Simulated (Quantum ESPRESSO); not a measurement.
Convergence test for ZrO2 (P1, 6 atoms in the cell)

```
ZrO2
1.0
    3.60017     0.00000     0.00000
    0.00000     3.60017     0.00000
    0.00000     0.00000     5.22516
Zr O
2 4
Direct
  0.00391   0.01563   0.00642
  0.51765   0.50137   0.50509
  0.01195   0.49069   0.29401
  0.97105   0.49596   0.81561
  0.50236   0.97851   0.19134
  0.49308   0.01784   0.68753
```

Method of the run: PBEsol, GBRV 1.5 ultrasoft (PBESOL) pseudopotentials (plane waves; Quantum ESPRESSO 7.5).

The starting cell comes from a database of computed structures (which also holds hypothetical and non-ambient phases and stackings), without a prior relaxation at this level. Its atoms were displaced at random from the sites of space group no. 137. In the base run, forces exceed 1 eV/Å. The shifted mesh does not hold Γ, so a gap read on it misses any band edge there.

Held fixed: ecutwfc = 40 Ry; occupations = fixed; potentials = {Zr: zr_pbesol_v1.uspp.F.UPF, O: o_pbesol_v1.2.uspp.F.UPF}; K_POINTS = automatic 6 6 4 1 1 1; nbnd = 28; conv_thr = 1e-11 Ry.

ΔF is the free energy per atom less that of the last row (640 Ry).

```tsv
ecutrho	ΔF (meV/atom)	pressure (GPa)	largest force (eV/Å)	gap on the mesh (eV)
80 Ry	-7.7	0.21	1.551	4.335
120 Ry	-0.84	-0.29	1.545	4.337
160 Ry	0.14	-0.31	1.545	4.336
200 Ry	0.12	-0.31	1.545	4.336
240 Ry	0.05	-0.32	1.545	4.336
320 Ry	0.00	-0.32	1.545	4.336
400 Ry	0.01	-0.31	1.545	4.336
480 Ry	-0.01	-0.31	1.545	4.336
640 Ry	0.00	-0.31	1.545	4.336
```

Energy within 2 meV/atom of the last row: from ecutrho = 120 Ry on; the one before it is off by 7.7 meV/atom.

Pressure within 0.2 GPa of the last row: from ecutrho = 120 Ry on; the one before it is off by 0.52 GPa. The value it settles on is -0.3 GPa at this level of theory and with the other settings as held.

The gap is read on the k-point mesh of the run and can differ from the gap over the whole zone at this level.
